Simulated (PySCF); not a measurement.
Gas-phase reaction: 2 BH₃ + 2 F → 2 BH₂F + H₂

Energies from PySCF, thermal terms from the rigid-rotor harmonic-oscillator model, ideal gas at 1 bar. † marks an energy on the PBE0/def2-TZVP geometry and frequencies; other levels use their own. Open shells (unrestricted): F (multiplicity 2); the rest are closed-shell singlets. Spin-orbit splitting is ignored; it lowers the true energy and changes the entropy of F. BH₂F: computed as isolated molecules; such fragments, hydroxides, amides, oligomers or adducts are transient or little studied in the gas.

r2SCAN/def2-TZVP† gives ΔH°(298 K) = -976 kJ.

### Question
What do PBE/def2-TZVP†, PBE/def2-SVP, PBE0/def2-SVP† give?

### Answer
PBE/def2-TZVP†: -1009 kJ; PBE/def2-SVP: -1041 kJ; PBE0/def2-SVP†: -974 kJ. For scale, ΔH°(298 K) is -976 kJ at this level, -972 kJ at ωB97M-V/def2-TZVP†, and runs from -1157 to -680 kJ over the 20 levels computed.
